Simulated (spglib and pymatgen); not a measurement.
## Tl2SbF5 in Cmcm

```cif
data_F20Sb4Tl8
_chemical_formula_sum 'Tl8 Sb4 F20'
_space_group_name_H-M_alt 'Cmcm'
_space_group_IT_number 63
_space_group_name_Hall '-C 2c 2'
_cell_length_a 6.43429
_cell_length_b 13.81627
_cell_length_c 6.66509
_cell_angle_alpha 90.000
_cell_angle_beta 90.000
_cell_angle_gamma 90.000
loop_
_atom_site_label
_atom_site_type_symbol
_atom_site_symmetry_multiplicity
_atom_site_Wyckoff_symbol
_atom_site_fract_x
_atom_site_fract_y
_atom_site_fract_z
_atom_site_occupancy
Tl1 Tl 4 c 0.00000 0.24720 0.75000 1
Tl2 Tl 4 c 0.00000 0.43350 0.25000 1
Sb1 Sb 4 c 0.00000 0.09151 0.25000 1
F1 F 16 h 0.22740 0.12129 0.03523 1
F2 F 4 c 0.00000 0.23450 0.25000 1
```

Question: Do the factor-group analysis of the Γ-point phonons.

Answer: Point group mmm, 16 atoms in the primitive cell, 48 modes. Γ = 7Ag + 7B1g + 3B2g + 7B3g + 3Au + 7B1u + 7B2u + 7B3u. Acoustic: B1u + B2u + B3u. IR active: 6B1u + 6B2u + 6B3u. Raman active: 7Ag + 7B1g + 3B2g + 7B3g. Silent: 3Au. (Labels as in phonopy's character tables, standard setting.)

The structure is the DFT-relaxed one (GGA, GGA+U or r2SCAN) of Materials Project entry mp-1208164. (spglib and pymatgen; tolerance 0.01 Å.)
